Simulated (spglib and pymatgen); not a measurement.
## Nd6Ni20P13: a form to analyse

Space group P-6 (No. 174); a = b = 12.7117 Å, c = 3.8294 Å, α = β = 90.00°, γ = 120.00°

```
atom  site  symmetry       x       y       z
----  ----  --------  ------  ------  ------
Nd      3j       m..  0.1483  0.1995  0.0000
Nd      3k       m..  0.5182  0.1332  0.5000
Ni      3j       m..  0.2462  0.4743  0.0000
Ni      1b      -6..  0.0000  0.0000  0.5000
Ni      3k       m..  0.1900  0.5916  0.5000
Ni      1e      -6..  0.6667  0.3333  0.0000
Ni      3j       m..  0.3094  0.0811  0.0000
Ni      3k       m..  0.0935  0.3567  0.5000
Ni      3k       m..  0.3585  0.2587  0.5000
Ni      3j       m..  0.0163  0.5881  0.0000
P       3k       m..  0.2013  0.0535  0.5000
P       3k       m..  0.2941  0.3960  0.5000
P       3j       m..  0.4660  0.2805  0.0000
P       3j       m..  0.0558  0.4300  0.0000
P       1c      -6..  0.3333  0.6667  0.0000
```

Primitive lattice vectors (Å):
```
12.7117   0.0000   0.0000
-6.3559  11.0087   0.0000
 0.0000   0.0000   3.8294
```

Q: Give the reciprocal lattice vectors (with 2π) and the volume of the Brillouin zone.

A: rows in 1/Å:
```
0.4943  0.2854  0.0000
0.0000  0.5707  0.0000
0.0000  0.0000  1.6408
```

Zone volume 0.4629 Å⁻³.

Q: Reduce the Γ-centred 3×3×9 Monkhorst–Pack mesh by symmetry and time reversal: how many points are left?

A: 15 of 81.

The structure is the DFT-relaxed one (GGA, GGA+U or r2SCAN) of Materials Project entry mp-1210112. Analysis: spglib and pymatgen, 0.01 Å.
